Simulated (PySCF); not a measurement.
Ligand exchange on a metal centre used in film growth or etching (Nb Cl-OH). All species are isolated molecules in the gas phase. One relaxed conformer stands for each flexible species; it need not be the lowest.

Method: PBE-D3(BJ)/def2-TZVP // BP86-D3(BJ)/def2-SVP run with PySCF. 

| species | HOMO (eV) | charge on the central atom (Mulliken) (e) |
|---|---|---|
| 0 of 5 Cl replaced by OH ([Nb(Cl)5]) | -7.85 | 1.11 |
| 2 of 5 Cl replaced by OH | -7.39 | 1.50 |
| 3 of 5 Cl replaced by OH ([Nb(Cl)2(OH)3]) | -7.06 | 1.48 |
| 4 of 5 Cl replaced by OH ([Nb(Cl)(OH)4]) | -6.97 | 1.59 |
| 5 of 5 Cl replaced by OH | -6.93 | 1.66 |
